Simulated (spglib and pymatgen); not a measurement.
Space group P2₁3 (No. 198); a = 7.796 Å, b = 7.796 Å, c = 7.796 Å, α = 90.00°, β = 90.00°, γ = 90.00°

| atom | site | symmetry | x | y | z |
|---|---|---|---|---|---|
| Sn | 4a | .3. | 0.5995 | 0.5995 | 0.5995 |
| Sn | 4a | .3. | 0.9303 | 0.9303 | 0.9303 |
| Cl | 4a | .3. | 0.2594 | 0.2594 | 0.2594 |
| F | 12b | 1 | 0.1178 | 0.8736 | 0.1290 |

In the conventional cell, repeated periodically, the Sn atom at (0.5995, 0.5995, 0.5995) of the first cell is replaced by Sc; no atom relaxes.

Task: Which space group has the crystal after this change?

Result: Trigonal, point group 3 (order 3, from 12), Pearson symbol hR24. (No energy is implied.) Sites in one of the equivalent settings:

Space group R3, hexagonal axes (No. 146); a = b = 11.026 Å, c = 13.503 Å, α = β = 90.00°, γ = 120.00°

| atom | site | symmetry | x | y | z |
|---|---|---|---|---|---|
| Sn | 9b | 1 | 0.2670 | 0.2330 | 0.1335 |
| Sc | 3a | 3. | 0.0000 | 0.0000 | 0.5995 |
| Sn | 9b | 1 | 0.0465 | 0.4535 | 0.0232 |
| Sn | 3a | 3. | 0.0000 | 0.0000 | 0.9303 |
| Cl | 3a | 3. | 0.0000 | 0.0000 | 0.2594 |
| Cl | 9b | 1 | 0.4937 | 0.0063 | 0.2469 |
| F | 9b | 1 | 0.1647 | 0.3268 | 0.2089 |
| F | 9b | 1 | 0.0889 | 0.1665 | 0.0401 |
| F | 9b | 1 | 0.5794 | 0.1674 | 0.0384 |
| F | 9b | 1 | 0.0805 | 0.6637 | 0.0459 |

Coordinates from mp-29252 of the Materials Project (computed, not measured). Worked out with spglib and pymatgen to 0.01 Å.
